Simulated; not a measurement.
Band structure of HgRuO₃ (P1, 5 atoms in the cell).

```
HgRuO3
1.0
    3.94433     0.00000     0.00000
    0.00000     3.94433     0.00000
    0.00000     0.00000     3.94433
Hg Ru O
1 1 3
Cartesian
  0.08065   0.07631   0.09292
  1.98265   1.91198   2.00056
  1.89706   2.03554  -0.03400
  0.03817   1.93609   1.92490
  1.91796  -0.04343   1.93212
```

Method: PBEsol, PAW files made with PBE (plane waves).

Settings: kpoints.mp_grid.grid = 5 5 5; hamiltonian.xc = pbesol; hamiltonian.pseudopotentials = {kind: paw} (the program's default PAW files); scf.occupations.method = fermi_dirac; scf.occupations.width = 0.136 eV; kpoints.band_path.npoints = 8.

The starting cell comes from a database of computed structures (which also holds hypothetical and non-ambient phases and stackings), without a prior relaxation at this level. Its atoms were displaced at random from the sites of space group no. 221. Spin-orbit coupling is off. Spin polarisation is off.

Levels in eV from the Fermi level, bands 24 to 31:
| point | 24 | 25 | 26 | 27 | 28 | 29 | 30 | 31 |
|---|---|---|---|---|---|---|---|---|
| Γ | -2.59 | -2.54 | -2.15 | -1.97 | -1.81 | -1.57 | 0.14 | 0.31 |
| X | -2.22 | -2.04 | -1.68 | 0.23 | 0.25 | 0.34 | 1.59 | 3.05 |
| M | -3.24 | -1.41 | -0.17 | 0.37 | 0.42 | 1.60 | 2.07 | 5.70 |
| R | -1.55 | -1.54 | -0.87 | 0.62 | 0.64 | 0.72 | 5.54 | 5.70 |

Bands cross the Fermi level along this path, so the cell is metallic at this level.

Keys are those of the program.
